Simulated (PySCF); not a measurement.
Gas-phase reaction: 3 Te(CH3)2 + 2 C → 3 H2Te + 2 C4H6 (butadiene)

Computed with PySCF and rigid-rotor harmonic-oscillator thermochemistry at 1 bar. † marks an energy on the PBE0/def2-TZVP geometry and frequencies. MP2 freezes the core. Open shells (unrestricted): C (multiplicity 3, electronic degeneracy 9); the rest are closed-shell singlets. Spin-orbit splitting is ignored; it lowers the true energy and changes the entropy of C. Te: scalar-relativistic def2 core potential, no spin-orbit coupling. MP2 isn't extrapolated to the basis-set limit; its ΔH°(298 K) is -1127.4 kJ in def2-SVP and -1052.4 kJ in def2-TZVPP. The harmonic model lacks anharmonicity and excited electronic states, which grow with temperature; levels with a mode under 35 cm⁻¹ are left out. Internal rotation in C4H6 (butadiene) is treated as a harmonic vibration of one conformer, which makes the entropy rough. Soft modes under 120 cm⁻¹ make the harmonic entropy rough for Te(CH3)2.

| level | ΔE electronic, kJ | ΔH°(298 K), kJ | ΔS°(298 K), J/K | ΔG°(800 K), kJ |
|---|---|---|---|---|
| BLYP/def2-TZVP† | -1111 | -1149 | -21 | -1125 |
| HF/def2-TZVP† | -749 | -787 | -21 | -763 |
| M06-2X/def2-TZVP† | -1022 | -1060 | -21 | -1037 |
| MP2/def2-SVP† | -1089 | -1127 | -21 | -1104 |
| MP2/def2-TZVPP† | -1014 | -1052 | -21 | -1029 |
| PBE0/def2-QZVP† | -1062 | -1100 | -21 | -1076 |
| PBE0/def2-SVP† | -1122 | -1160 | -21 | -1136 |
ΔH° is lowest at PBE0/def2-SVP† and highest at HF/def2-TZVP†. No reference value is set beside these.
